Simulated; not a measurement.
# Lattice dynamics of Na3Be (built on the sites of a database entry of CaTl3)

Task: relax Na3Be (built on the sites of a database entry of CaTl3), then find its harmonic phonons.

Method: DFT LDA, scalar-relativistic, plane waves, norm-conserving pseudopotentials.

This is a report of a sequence of runs, with most program output left out.

The structure was built from a prototype and need not be the compound's stable phase.

### 1. The structure

The structure is cubic, space group Pm-3m (No. 221). Conventional cell: a = 4.795 Å, b = 4.795 Å, c = 4.795 Å, α = 90.00°, β = 90.00°, γ = 90.00°. Nearest to Be lie 12 Na at 3.39 Å. Nearest to Na lie 4 Be at 3.39 Å and 8 Na at 3.39 Å. Farther neighbours are not listed.

### 2. Bringing the structure to rest

Harmonic phonons are second derivatives at a point where the forces vanish, and they are wanted at zero stress, so atoms and cell are relaxed first.

input.yaml reads:

```yaml
crystal:
  lattice:
    - [4.79487, 0.0, 0.0]
    - [0.0, 4.79487, 0.0]
    - [0.0, 0.0, 4.79487]
  atoms:
    - { symbol: Be, position: [0.0, 0.0, 0.0] }
    - { symbol: Na, position: [0.0, 0.5, 0.5] }
    - { symbol: Na, position: [0.5, 0.0, 0.5] }
    - { symbol: Na, position: [0.5, 0.5, 0.0] }
kpoints:
  mp_grid: { grid: [10, 10, 10] }
hamiltonian:
  xc: lda
  pseudopotentials: { kind: nc }
scf:
  occupations: { method: gaussian, width: 0.1 }
output:
  forces: true
  stress: true
  eigenvalues: true
  write_density: true
  write_potential: true
  elf: true
  volumetric_format: npy
relax:
  adjacent_minimum: "off"
  f_tol: 0.005
  max_steps: 80
  cell: { stress_tol: 0.05 }
```

Started as:

```console
$ dft run input.yaml --threads 8 --pin off --max-ram 14336MiB --backend cpu --events-out ev --progress --plain --runs-dir out
```

It took 13 s on 8 threads of Arm Neoverse V2, shared host; peak memory 1 GiB.

Step by step:

```csv
step,energy less that of the first step (eV),largest force component (eV/Å),pressure (GPa),volume (Å³)
1,0.0000,0.0000,-1.79,110.24
2,-0.0614,0.0000,-1.17,103.70
3,-0.0918,0.0000,0.37,93.41
4,-0.0939,0.0000,-0.05,95.70
5*,-0.0932,0.0000,-0.04,95.70
```

Relaxation steps marked * repeat the geometry before them on a plane-wave basis chosen anew for their cell, so energy and pressure can jump there.

Forces are held to the 48 operations that the run works with; a distortion that breaks them can't arise in this run.

```
conventional cell, symmetrised  before  after   change
                         a (Å)   4.795  4.574   -4.6 %
                         b (Å)   4.795  4.574   -4.6 %
                         c (Å)   4.795  4.574   -4.6 %
              volume (Å³/atom)   27.56  23.92  -13.2 %
```

Final coordinates:

```cif
data_structure
_symmetry_space_group_name_H-M 'P 1'
_symmetry_Int_Tables_number 1
_cell_length_a 4.5741
_cell_length_b 4.5741
_cell_length_c 4.5741
_cell_angle_alpha 90.000
_cell_angle_beta 90.000
_cell_angle_gamma 90.000
_cell_volume 95.70
loop_
_atom_site_label
_atom_site_type_symbol
_atom_site_fract_x
_atom_site_fract_y
_atom_site_fract_z
_atom_site_occupancy
Be1 Be 0.00000 0.00000 0.00000 1
Na2 Na 0.00000 0.50000 0.50000 1
Na3 Na 0.50000 0.00000 0.50000 1
Na4 Na 0.50000 0.50000 0.00000 1
```

Numbers from this step:

```
pressure          : -0.04363 GPa
volume per atom   : 23.92 Å³
gap on the k-mesh : 0 eV
```

Electrostatic potential energy in the ac plane at fractional y = 0.000, with atoms of Be and Na within 0.2 Å of it. With pseudopotentials it is smooth inside the atoms' cores, unlike the true potential.

Ten even steps from '_' (-60 eV) to '@' (6 eV), each cell a mean:
```
..==%%@@@@@@@@@@@@@@@@%%##--
**##%%@@@@@@@@@@@@@@@@@@%%##
%%@@@@@@@@@@@@@@@@@@@@@@@@%%
@@@@@@@@@@@@@@@@@@@@@@@@@@@@
@@@@@@@@@@%%%%##%%@@@@@@@@@@
@@@@@@@@@@##==::++%%@@@@@@@@
@@@@@@@@%%**____::##@@@@@@@@
@@@@@@@@%%##::__==%%@@@@@@@@
@@@@@@@@@@%%##**##%%@@@@@@@@
@@@@@@@@@@@@%%%%@@@@@@@@@@@@
@@@@@@@@@@@@@@@@@@@@@@@@@@@@
##%%@@@@@@@@@@@@@@@@@@@@%%%%
--++%%@@@@@@@@@@@@@@@@@@##==
__--##@@@@@@@@@@@@@@@@%%**..
```
Columns run along a (4.6 Å; values clipped at the 3rd and 97th percentile), rows up along c (4.6 Å). Atoms in or near the plane, at fractional coordinates: Be at (0.00, 0.00), Na at (0.50, 0.50).

Valence density in the ac plane at fractional y = 0.000, with atoms of Be and Na within 0.2 Å of it. It is the smooth field of the valence electrons, not physical close to the nuclei.

Values in e/Å³, 14 rows by 14 columns, each cell a mean:
```
 7  1  0  0  0  0  0  0  0  0  0  0  0  3
 0  0  0  0  0  0  0  0  0  0  0  0  0  0
 0  0  0  0  0  0  0  0  0  0  0  0  0  0
 0  0  0  0  0  0  0  0  0  0  0  0  0  0
 0  0  0  0  0  0  1  1  0  0  0  0  0  0
 0  0  0  0  0  1  6  9  3  0  0  0  0  0
 0  0  0  0  0  2 14 16  9  1  0  0  0  0
 0  0  0  0  0  2 11 14  6  1  0  0  0  0
 0  0  0  0  0  0  2  2  1  0  0  0  0  0
 0  0  0  0  0  0  0  0  0  0  0  0  0  0
 0  0  0  0  0  0  0  0  0  0  0  0  0  0
 0  0  0  0  0  0  0  0  0  0  0  0  0  0
 3  1  0  0  0  0  0  0  0  0  0  0  0  1
19  3  0  0  0  0  0  0  0  0  0  0  0  7
```
Columns run along a (4.6 Å), rows up along c (4.6 Å). Atoms in or near the plane, at fractional coordinates: Be at (0.00, 0.00), Na at (0.50, 0.50).

ELF in the ac plane at fractional y = 0.000, with atoms of Be and Na within 0.2 Å of it. It is the smooth field of the valence electrons, not physical close to the nuclei.

Values in units of 1e-1, 14 rows by 14 columns, each cell a mean:
```
7.7 2.5 3.2 7.5 7.1 5.5 4.1 3.7 4.5 6.2 7.5 6.5 1.6 4.8
1.6 2.4 6.1 7.6 6.7 4.8 3.3 2.9 3.8 5.6 7.2 7.5 4.6 1.6
6.0 6.9 7.7 7.1 5.1 2.6 1.3 1.0 1.6 3.5 6.0 7.5 7.5 6.5
7.5 7.4 6.9 4.8 1.9 0.5 0.6 0.7 0.5 0.8 2.9 6.0 7.2 7.5
6.3 6.1 5.1 2.2 0.6 1.4 4.0 4.8 3.0 0.8 0.8 3.5 5.6 6.2
4.6 4.4 3.1 0.8 0.9 5.1 8.3 8.4 7.6 3.0 0.5 1.6 3.8 4.5
3.8 3.6 2.3 0.5 1.6 7.1 7.0 3.9 8.4 4.8 0.7 1.0 2.9 3.7
4.2 3.9 2.6 0.6 1.2 6.3 8.0 7.0 8.3 4.0 0.6 1.3 3.3 4.1
5.6 5.4 4.2 1.4 0.5 2.6 6.3 7.1 5.1 1.4 0.5 2.6 4.8 5.5
7.2 7.0 6.3 3.8 1.2 0.5 1.2 1.6 0.9 0.6 1.9 5.1 6.7 7.1
7.4 7.6 7.5 6.3 3.8 1.4 0.6 0.5 0.8 2.2 4.8 7.1 7.6 7.5
2.4 4.2 7.1 7.5 6.3 4.2 2.6 2.3 3.1 5.1 6.9 7.7 6.1 3.2
4.7 1.6 4.2 7.6 7.0 5.4 3.9 3.6 4.4 6.1 7.4 6.9 2.4 2.5
9.0 4.7 2.4 7.4 7.2 5.6 4.2 3.8 4.6 6.3 7.5 6.0 1.6 7.7
```
Columns run along a (4.6 Å), rows up along c (4.6 Å). Atoms in or near the plane, at fractional coordinates: Be at (0.00, 0.00), Na at (0.50, 0.50).

In this step the volume went from 27.56 to 23.92 Å³/atom.

### 3. Bringing the structure to rest

The relaxation is repeated from its end on the same settings, as a check that it has come to rest.

input.yaml: that of step 2 with these lines changed.

```diff
@@ -2,5 +2,5 @@
   lattice:
-    - [4.79487, 0.0, 0.0]
-    - [0.0, 4.79487, 0.0]
-    - [0.0, 0.0, 4.79487]
+    - [4.5740749893, 0.0, 0.0]
+    - [0.0, 4.5740749893, 0.0]
+    - [0.0, 0.0, 4.5740749893]
   atoms:
```

Elapsed: 5.3 s, on 8 threads; peak memory 0.9 GiB.

Little changed from the start: no atom moved by 0.005 Å and no cell edge by 0.1 %.

In this step the volume went from 23.92 to 23.92 Å³/atom.

### 4. Tight relaxation

Phonons need a cell at rest on their own settings, so the relaxation is repeated with tight tolerances on forces and stress, using the mesh and the filling of the phonon run that follows.

input.yaml, the sections that differ from step 3:

```yaml
kpoints:
  mp_grid: { grid: [12, 12, 12] }
scf:
  occupations: { method: methfessel_paxton, width: 0.2 }
output:
  forces: true
  stress: true
  eigenvalues: true
relax:
  adjacent_minimum: "off"
  f_tol: 0.001
  max_steps: 60
  cell: { stress_tol: 0.01 }
# crystal, hamiltonian: as in step 3
```

Wall time 13 s (8 threads); peak memory 1 GiB; 99 s of CPU time.

Little changed from the start: no atom moved by 0.005 Å and no cell edge by 0.1 %.

This step gave:

| Quantity | Value |
| --- | --- |
| pressure | -5.36e-5 GPa |
| volume per atom | 23.87 Å³ |

The forces vanish by symmetry and the pressure is 0.000 GPa, within the tolerances set. The cell now holds 23.87 Å³/atom.

### 5. Linear response at the zone centre

The zone centre comes first: it holds the modes that light can see, as far as symmetry allows. No field response is asked, since the mesh shows no gap.

input.yaml, the sections that differ from step 4:

```yaml
crystal:
  lattice:
    - [4.5703379561, 0.0, 0.0]
    - [0.0, 4.5703379561, 0.0]
    - [0.0, 0.0, 4.5703379561]
  atoms:
    - { symbol: Be, position: [0.0, 0.0, 0.0] }
    - { symbol: Na, position: [0.0, 0.5, 0.5] }
    - { symbol: Na, position: [0.5, 0.0, 0.5] }
    - { symbol: Na, position: [0.5, 0.5, 0.0] }
output:
  eigenvalues: true
phonons:
  method: dfpt
# kpoints, hamiltonian, scf: as in step 4
# relax: removed
```

Elapsed: 1.8 min, on 8 threads; peak memory 5.6 GiB.

Numbers from this step:

```yaml
sum_rule_residual_before_enforcement: 8.84e-5 eV/Å²
point_group: m-3m
highest_optical_mode_at_the_zone_centre_no_lo_to_term: 194.4 cm⁻¹
lowest_optical_zone_centre_mode: 105.1 cm⁻¹
```

Patterns of degenerate modes are one choice out of their space. Modes at Γ, with each element's share of the kinetic energy:

```csv
mode,frequency (cm⁻¹),symmetry,Be %,Na %
1,0.0,acoustic,12,88
2,0.0,acoustic,12,88
3,0.0,acoustic,12,88
4,105.1,T2u,0,100
5,105.1,T2u,0,100
6,105.1,T2u,0,100
7,177.1,T1u,78,22
8,177.1,T1u,78,22
9,177.1,T1u,78,22
10,194.4,T1u,11,89
11,194.4,T1u,11,89
12,194.4,T1u,11,89
```

Displacements in mode 6 (105.1 cm⁻¹), the largest set to 1:
```
Be1  0.00  0.00  0.00
Na2  0.00  0.19  0.00
Na3  1.00  0.00  0.00
Na4 -1.00 -0.19  0.00
```

Displacements in mode 8 (177.1 cm⁻¹), the largest set to 1:
```
Be1 -0.96  0.49  1.00
Na2  0.32 -0.01 -0.03
Na3  0.03 -0.16 -0.03
Na4  0.03 -0.01 -0.33
```

Before it was imposed, the acoustic sum rule was missed by 8.8e-5 eV/Å². Small misses are needed for a sound result but don't prove that mesh and cutoff are converged. The lowest optical mode is real, 105 cm⁻¹.

### 6. The dispersion

Stability and thermal properties need the whole zone. Linear response on a 2×2×2 q mesh gives force constants as far as a supercell of that size would.

input.yaml: that of step 5 with these lines changed.

```diff
@@ -21 +21,8 @@
   method: dfpt
+  qmesh: [2, 2, 2]
+  temperatures: { t_max: 1000, t_step: 50 }
+  qpath:
+    path:
+      - [[0.0, 0.0, 0.0], [0.0, 0.5, 0.0], [0.5, 0.5, 0.0], [0.0, 0.0, 0.0], [0.5, 0.5, 0.5], [0.0, 0.5, 0.0]]
+      - [[0.5, 0.5, 0.5], [0.5, 0.5, 0.0]]
+    npoints: 10
```

Wall time 6.8 min (8 threads); peak memory 5.1 GiB.

This step gave:

* sum-rule residual before enforcement: 3.88e-5 eV/Å²
* lowest frequency on the path: -24.43 cm⁻¹
* highest frequency on the path or at a solved wavevector: 220.4 cm⁻¹
* lowest mode on the q mesh (acoustic modes at Γ apart): -24.43 cm⁻¹

Frequencies (cm⁻¹) solved at each irreducible wavevector; negative means imaginary. Frequencies by wavevector, by row:

| q in reciprocal lattice units | star | mode 1 | mode 2 | mode 3 | mode 4 | mode 10 | mode 11 | mode 12 |
| --- | --- | --- | --- | --- | --- | --- | --- | --- |
| 0 0 0 | 1 | 0 | 0 | 0 | 105.1 | 194.4 | 194.4 | 194.4 |
| 0 0 -0.5 | 3 | 81 | 81 | 101.5 | 101.8 | 177.8 | 177.8 | 184.4 |
| 0 -0.5 -0.5 | 3 | -22.3 | 102.6 | 106.3 | 106.3 | 176 | 176 | 189.2 |
| -0.5 -0.5 -0.5 | 1 | -24.4 | -24.4 | -24.4 | 102 | 184.7 | 184.7 | 220.4 |

Interpolated from a 2×2×2 q mesh. Phonon branches along the path, in cm⁻¹:

```
    point  branch 1  branch 2  branch 3  branch 4  branch 9  branch 10  branch 11  branch 12
        Γ         0         0         0       105       177        194        194        194
  halfway        50        50        73       103       178        183        188        188
        X        81        81       102       102       170        178        178        184
  halfway        56        84        97       107       170        174        175        189
        M       -22       103       106       106       168        176        176        189
  halfway        44        72        89        98       177        180        182        189
        Γ         0         0         0       105       177        194        194        194
  halfway        51        51        73       120       168        180        180        201
        R       -24       -24       -24       102       185        185        185        220
  halfway        53        61        64       107       169        177        180        203
        X        81        81       102       102       170        178        178        184
jump to R       -24       -24       -24       102       185        185        185        220
  halfway       -23        58        58       102       179        180        180        210
        M       -22       103       106       106       168        176        176        189
```

The phonon density of states has structure finer than the step of the table below, so its rows give means over 10 cm⁻¹, whole bins alone (the curve runs from -25 to 221 cm⁻¹). Peaks (cm⁻¹: height): 109.0: 0.128, 135.0: 0.112, 145.0: 0.107, 169.0: 0.235, 177.0: 0.358, 191.0: 0.0964.

Tetrahedra on a 14×14×14 mesh, mean over bins of 2 cm-1. Interpolated from a 2×2×2 q mesh. The phonon density of states by wavenumber; means over each step:

wavenumber (cm⁻¹), phonon density of states (1/cm⁻¹/cell) and a bar:
```
      -20      0.002 
      -10      0.003 
        0      0.003 
       10      0.004 
       20      0.007 #
       30      0.015 ##
       40      0.027 ####
       50      0.046 #######
       60      0.041 ######
       70      0.044 ######
       80      0.056 ########
       90      0.044 ######
      100      0.053 ########
      110      0.107 ################
      120      0.064 #########
      130      0.065 ##########
      140      0.063 #########
      150      0.062 #########
      160      0.038 #####
      170      0.142 #####################
      180      0.201 ##############################
      190      0.070 ##########
      200      0.028 ####
      210      0.012 #
```

The partial phonon density of states has structure finer than the step of the table below, so its rows give means over 5 cm⁻¹, whole bins alone (the curve runs from -30.7 to 236 cm⁻¹). Peaks (cm⁻¹: height): Be 177.5: 0.200; Na 43.2: 0.0593, 80.1: 0.0625, 107.0: 0.113, 135.5: 0.0722, 145.6: 0.0747, 177.5: 0.0792, 190.9: 0.0730.

Phonopy on the run's constants, 13x13x13 mesh, Gaussian sigma 2.0 cm-1. Interpolated from a 2×2×2 q mesh. The partial phonon density of states by wavenumber; means over each step; values in 1/cm⁻¹/cell:

```csv
wavenumber (cm⁻¹),Be,Na
-25,0,9.0e-4
-20,3.1e-6,0.00948
-15,3.0e-7,0.00381
-10,0,4.9e-5
-5,5.6e-6,3.4e-5
0,2.5e-5,1.8e-4
5,3.3e-6,3.2e-5
10,1.3e-5,2.6e-4
15,1.8e-4,0.00762
20,2.7e-4,0.0205
25,2.9e-4,0.00673
30,6.4e-4,0.0150
35,7.5e-4,0.0101
40,0.00112,0.0294
45,0.00196,0.0520
50,0.00167,0.0306
55,0.00189,0.0358
60,0.00176,0.0478
65,0.00147,0.0408
70,0.00136,0.0326
75,0.00160,0.0504
80,0.00140,0.0583
85,0.00122,0.0502
90,0.00130,0.0458
95,0.00106,0.0419
100,0.00107,0.0468
105,0.00234,0.0896
110,0.00309,0.105
115,0.00448,0.0774
120,0.00577,0.0571
125,0.00731,0.0492
130,0.00977,0.0491
135,0.0166,0.0658
140,0.00813,0.0504
145,0.00847,0.0675
150,0.00526,0.0524
155,0.00260,0.0348
160,0.00422,0.0328
165,0.0410,0.0351
170,0.115,0.0437
175,0.154,0.0601
180,0.142,0.0689
185,0.0335,0.0433
190,0.0100,0.0661
195,0.00303,0.0480
200,8.4e-4,0.0275
205,2.8e-4,0.0176
210,8.6e-5,0.0121
215,1.7e-5,0.00736
220,2.0e-7,0.00227
225,0,1.1e-4
230,0,0
```

Symmetry leaves 4 wavevectors to solve. The lowest mode among them, the acoustic zeros apart, lies at q = (-0.5, -0.5, -0.5) and is imaginary, 24.4i cm⁻¹, so the energy falls along it.

### 7. What came out

| Property | Result |
| --- | --- |
| space group after relaxation (within 0.01 Å) | Pm-3m |
| volume per atom | 23.9 Å³ |
| electronic character | no gap on this mesh |
| highest optical mode at the zone centre (no LO-TO term) | 194 cm⁻¹ |
| lowest optical zone-centre mode | 105 cm⁻¹ |
| lowest mode on the q mesh (acoustic modes at Γ apart) | -24.4 cm⁻¹ |
| highest frequency on the path or at a solved wavevector | 220 cm⁻¹ |
| imaginary modes on the 2×2×2 q mesh | yes |

What this shows: Modes are clearly imaginary (beyond 10i cm⁻¹) at 2 of the 4 irreducible wavevectors, most at q = (-0.5, -0.5, -0.5) (24.4i cm⁻¹), so this structure is not a minimum of the energy. The optical modes at Γ span 105 to 194 cm⁻¹. The highest mode in this list at Γ, 194.4 cm⁻¹, is mostly motion of Na (89 % of the kinetic energy). With no gap, or one that is small against the smearing, the frequencies hang on the k mesh and the smearing, most of all near Kohn anomalies. The phonon runs are without spin polarisation, although the cell has an odd electron count. A phonon run warned that its eigensolver left some bands unconverged in a pass. The starting cell was built on a prototype and not taken from a measurement, so the phase need not exist. These are harmonic frequencies at zero temperature: anharmonic shifts, linewidths and thermal expansion are left out.

[Logs are printed without paths, hosts, clocks, repeated set-up lines and the standing remarks that a program may print on its own settings, such as how far it seeks lower states.]

[Hosts, paths, dates, database ids (printed as entryN), source tags and the programs' standing remarks are cut or masked in the printed files.]
